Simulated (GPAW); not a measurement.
# 1 ML Fe on Au(111), fcc site, 3 substrate layers: which magnetic order is lowest

Aim: find out whether 1 ML Fe on Au(111), fcc site, 3 substrate layers carries moments, and which collinear order costs least.

Calculated with GPAW 26.7.0; PBE; plane waves with GPAW's PAW setups, scalar-relativistic.

Report form: the programs' logs are mostly left out.

**1. Starting point**

The cell holds 4 atoms: 3 Au and 1 Fe. Cell: a = 2.878 Å, b = 2.878 Å, c = 20.827 Å, α = 90.0°, β = 90.0°, γ = 120.0°. pseudomorphic film on the substrate's lattice, hard-sphere layer spacings, unrelaxed, 14 A of vacuum. Vacuum lies along c.

**2. Start 1: ferro +**

Parallel moments need no larger cell; this start tests for a ferromagnetic state only.

order1.py

```python
import json
import numpy as np
from ase import Atoms
from ase.parallel import paropen, parprint
from gpaw import GPAW

atoms = Atoms(['Au', 'Au', 'Au', 'Fe'],
    cell=[[2.877925, 0.0, 0.0],
         [-1.438962, 2.492356, 0.0],
         [0.0, 0.0, 20.826502]],
    scaled_positions=[[0.0, 0.0, 0.33611],
         [0.666667, 0.333333, 0.448938],
         [0.333333, 0.666667, 0.561766],
         [0.0, 0.0, 0.66389]],
    pbc=True,
    magmoms=[0.0, 0.0, 0.0, 2.8])
atoms.calc = GPAW(mode={'name': 'pw', 'ecut': 500},
    xc='PBE',
    kpts={'size': (14, 14, 1), 'gamma': True},
    occupations={'name': 'fermi-dirac', 'width': 0.05},
    convergence={'density': 1e-05, 'energy': 1e-05},
    maxiter=250,
    symmetry={'tolerance': 1e-4},
    txt='order1.txt')
e = atoms.get_potential_energy(force_consistent=True)
res = {'free_energy': e, 'energy_sigma0': atoms.get_potential_energy(), 'fermi_energy': atoms.calc.get_fermi_level()}
res['moments'] = atoms.get_magnetic_moments().tolist()
res['total'] = atoms.get_magnetic_moment()
parprint('site moments (muB):', np.round(res['moments'], 3))
parprint(f"total moment: {res['total']:.3f} muB")
parprint(f'free energy: {e:.6f} eV')
atoms.calc.write('order1.gpw')
with paropen('results.json', 'w') as f:
    json.dump(res, f)
```

On the command line:

```
$ OMP_NUM_THREADS=1 mpirun -n 4 gpaw python order1.py > order1.log
```

Run time: 55 s. Hardware: 4 MPI ranks of Arm Neoverse V1, shared host; peak memory 0.95 GiB; 3.7 min of CPU time.

Spin moment in the augmentation sphere by atom:

```
atom  spin moment in the augmentation sphere (μB)
 Au1                                         0.00
 Au2                                         0.01
 Au3                                         0.05
 Fe4                                         2.99
```

Numbers from this step:

```
magnetization : 3.122 μB
final state   : ferromagnetic
```

After 23 cycles the largest moment stands at 2.99 μB.

**3. Run 2 (antiferro q=(0,1/2,0) +-)**

An opposed order shows whether the pairs that it reverses prefer unlike signs.

This order needs a doubled cell of 8 atoms. Its mesh is chosen so that both cells sample the same points.

order2.py

```python
import json
import numpy as np
from ase import Atoms
from ase.parallel import paropen, parprint
from gpaw import GPAW

atoms = Atoms(['Au', 'Au', 'Au', 'Au', 'Au', 'Au', 'Fe', 'Fe'],
    cell=[[2.877925, 0.0, 0.0],
         [-2.877924, 4.984712, 0.0],
         [0.0, 0.0, 20.826502]],
    scaled_positions=[[0.0, 0.0, 0.33611],
         [0.0, 0.5, 0.33611],
         [0.666667, 0.1666665, 0.448938],
         [0.666667, 0.6666665, 0.448938],
         [0.333333, 0.3333335, 0.561766],
         [0.333333, 0.8333335, 0.561766],
         [0.0, 0.0, 0.66389],
         [0.0, 0.5, 0.66389]],
    pbc=True,
    magmoms=[0.0, 0.0, 0.0, 0.0, 0.0, 0.0, 2.8, -2.8])
atoms.calc = GPAW(mode={'name': 'pw', 'ecut': 500},
    xc='PBE',
    kpts={'size': (14, 7, 1), 'gamma': True},
    occupations={'name': 'fermi-dirac', 'width': 0.05},
    convergence={'density': 1e-05, 'energy': 1e-05},
    maxiter=250,
    symmetry={'tolerance': 1e-4},
    txt='order2.txt')
e = atoms.get_potential_energy(force_consistent=True)
res = {'free_energy': e, 'energy_sigma0': atoms.get_potential_energy(), 'fermi_energy': atoms.calc.get_fermi_level()}
res['moments'] = atoms.get_magnetic_moments().tolist()
res['total'] = atoms.get_magnetic_moment()
parprint('site moments (muB):', np.round(res['moments'], 3))
parprint(f"total moment: {res['total']:.3f} muB")
parprint(f'free energy: {e:.6f} eV')
atoms.calc.write('order2.gpw')
with paropen('results.json', 'w') as f:
    json.dump(res, f)
```

On the command line:

```
$ OMP_NUM_THREADS=1 mpirun -n 4 gpaw python order2.py > order2.log
```

Elapsed: 9.4 min, on 4 MPI ranks; peak memory 1.9 GiB.

Spin moment in the augmentation sphere by atom:

```
atom  spin moment in the augmentation sphere (μB)
 Au1                                         0.00
 Au2                                         0.00
 Au3                                         0.01
 Au4                                        -0.01
 Au5                                        -0.02
 Au6                                         0.02
 Fe7                                         2.93
 Fe8                                        -2.93
```

This step gave:

```
magnetization : 0 μB
final state   : antiferromagnetic
```

It lies 152 meV a seeded atom over the first start, and its largest moment is 2.93 μB against 2.99 μB.

**4. Start 3: no spin polarisation**

A run without seeds gives the energy of the state without moments.

nospin.py

```python
import json
import numpy as np
from ase import Atoms
from ase.parallel import paropen, parprint
from gpaw import GPAW

atoms = Atoms(['Au', 'Au', 'Au', 'Fe'],
    cell=[[2.877925, 0.0, 0.0],
         [-1.438962, 2.492356, 0.0],
         [0.0, 0.0, 20.826502]],
    scaled_positions=[[0.0, 0.0, 0.33611],
         [0.666667, 0.333333, 0.448938],
         [0.333333, 0.666667, 0.561766],
         [0.0, 0.0, 0.66389]],
    pbc=True)
atoms.calc = GPAW(mode={'name': 'pw', 'ecut': 500},
    xc='PBE',
    kpts={'size': (14, 14, 1), 'gamma': True},
    occupations={'name': 'fermi-dirac', 'width': 0.05},
    convergence={'density': 1e-05, 'energy': 1e-05},
    maxiter=250,
    symmetry={'tolerance': 1e-4},
    txt='nospin.txt')
e = atoms.get_potential_energy(force_consistent=True)
res = {'free_energy': e, 'energy_sigma0': atoms.get_potential_energy(), 'fermi_energy': atoms.calc.get_fermi_level()}
parprint(f'free energy: {e:.6f} eV')
atoms.calc.write('nospin.gpw')
with paropen('results.json', 'w') as f:
    json.dump(res, f)
```

On the command line:

```
$ OMP_NUM_THREADS=1 mpirun -n 4 gpaw python nospin.py > nospin.log
```

Run time: 22 s. Hardware: 4 MPI ranks; peak memory 0.81 GiB.

This step gave:

| Quantity | Value |
| --- | --- |
| final state | non-magnetic (no spin polarisation) |

It lies 1138 meV a seeded atom over the first start.

**5. Energies of the orders**

These are free energies at a smearing of 0.05 eV, so its entropy term is in the differences. They are divided by the number of seeded atoms, so that cells of unlike size compare. Wavevectors q in the names are fractions of the reciprocal vectors of the first run's cell.

Orders:

```
                   start        final state  typed order kept  energy over the lowest (meV a seeded atom)  largest site moment (μB)  net moment (μB a primitive cell)  mesh matched  CPU time (s)
                 ferro +      ferromagnetic               yes                                           0                     2.994                             3.122           yes         221.2
antiferro q=(0,1/2,0) +-  antiferromagnetic               yes                                       151.9                      2.93                                 0           yes          2255
    no spin polarisation       non-magnetic                 -                                        1138                         0                                 0           yes         89.14
```

**6. What came out**

```
lowest state found                 : ferromagnetic (typed ferro +)
largest site moment                : 2.99 μB
next state                         : antiferromagnetic, 152 meV a seeded atom higher
energy gained by spin polarisation : 1138 meV a seeded atom
```

The lowest state found is ferromagnetic, reached from the start ferro +, with moments up to 2.99 μB. The next state costs 152 meV a seeded atom. Only 3 starts are shown; other collinear patterns, canted and longer-period orders are not.

[Logs and program files are shortened in this print: banners, set-up blocks, solver, clock and traceback lines can be left out without a mark of their own.]

[Logs are printed without paths, hosts, clocks, repeated set-up lines and the standing remarks that a program may print on its own settings, such as how far it seeks lower states.]

[Hosts, paths, dates, database ids (printed as entryN), source tags and the programs' standing remarks are cut or masked in the printed files.]

[Where a cell is said to come from a database of computed structures, the database is the Materials Project.]
